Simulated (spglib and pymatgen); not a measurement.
**La3Sb4Au3 in I-43d**

Space group I-43d (No. 220); a = 10.2032 Å, b = 10.2032 Å, c = 10.2032 Å, α = 90.00°, β = 90.00°, γ = 90.00°

```csv
atom,site,symmetry,x,y,z
La,12b,-4..,0.1250,0.5000,0.2500
Sb,16c,.3.,0.1657,0.1657,0.1657
Au,12a,-4..,0.0000,0.2500,0.3750
```

What layers does a cut along (001) meet, and what is the surface unit cell?

Surface mesh 10.203 Å × 10.203 Å, angle 90.0°, area 104.10 Å². The stacking repeats (up to a lateral shift) every 5.102 Å. Layers (atoms within 0.1 Å grouped), per mesh:

```
layer  height (Å)    atoms  gap to next (Å)
-----  ----------  -------  ---------------
1            0.00      Sb2             0.42
2            0.42    Au La             0.42
3            0.83      Sb2             0.86
4            1.69  Au2 La2             0.86
5            2.55      Sb2             0.42
6            2.97    Au La             0.42
7            3.38      Sb2             0.86
8            4.24  Au2 La2             0.86
```

Coordinates from mp-1190030 of the Materials Project (computed, not measured). (spglib and pymatgen; tolerance 0.01 Å.)
